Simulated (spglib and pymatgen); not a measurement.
Space group Pnma (No. 62); a = 12.2504 Å, b = 7.5738 Å, c = 10.0045 Å, α = β = γ = 90.00°

| atom | site | symmetry | x | y | z |
|---|---|---|---|---|---|
| Cs | 4c | .m. | 0.1812 | 0.2500 | 0.1690 |
| Al | 4c | .m. | 0.0720 | 0.2500 | 0.6940 |
| Br | 8d | 1 | 0.0832 | 0.0047 | 0.8314 |
| Br | 4c | .m. | 0.0910 | 0.7500 | 0.4195 |
| Br | 4c | .m. | 0.2205 | 0.2500 | 0.5529 |

### Question
Do the factor-group analysis of the Γ-point phonons.

### Answer
Point group mmm, 24 atoms in the primitive cell, 72 modes. Γ = 11Ag + 7B1g + 11B2g + 7B3g + 7Au + 11B1u + 7B2u + 11B3u. Acoustic: B1u + B2u + B3u. IR active: 10B1u + 6B2u + 10B3u. Raman active: 11Ag + 7B1g + 11B2g + 7B3g. Silent: 7Au. (Labels as in phonopy's character tables, standard setting.)

Coordinates from mp-29103 of the Materials Project (computed, not measured). (spglib and pymatgen; tolerance 0.01 Å.)
